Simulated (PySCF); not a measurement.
Gas-phase reaction: 3 GeH3 + 5 C3H6 (propylene) = 3 Ge(CH3)4 + C3H3 (propargyl)

Energies from PySCF, thermal terms from the rigid-rotor harmonic-oscillator model, ideal gas at 1 bar. † marks an energy on the PBE0/def2-TZVP geometry and frequencies; other levels use their own. MP2 freezes the core. 6-31G* has spherical d functions here. Open shells (unrestricted): GeH3 (multiplicity 2), C3H3 (propargyl) (multiplicity 2); the rest are closed-shell singlets. B3LYP is the form with VWN-RPA correlation. Ge: all electrons, no relativistic terms. GeH3: computed as isolated molecules; such fragments, hydroxides, amides, oligomers or adducts are transient or little studied in the gas. MP2 isn't extrapolated to the basis-set limit. Warning, spin contamination: C3H3 (propargyl) (HF/6-31G*, HF/def2-TZVP†, MP2/def2-SVP†).

```tsv
level	ΔH°(298 K), kJ
B3LYP/6-31G*	-612
HF/6-31G*	[?]
HF/def2-TZVP†	[?]
MP2/def2-SVP†	[?]
PBE/def2-SVP	-665
PBE/def2-TZVP†	[?]
PBE0/def2-TZVP	-734
r2SCAN/def2-TZVP†	-751
LDA/def2-TZVP†	-819
ωB97M-V/def2-TZVP†	-748
```

Some entries are withheld; supply them.


- HF/6-31G*, ΔH°(298 K), kJ: -541
- HF/def2-TZVP†, ΔH°(298 K), kJ: -549
- MP2/def2-SVP†, ΔH°(298 K), kJ: -667
- PBE/def2-TZVP†, ΔH°(298 K), kJ: -700
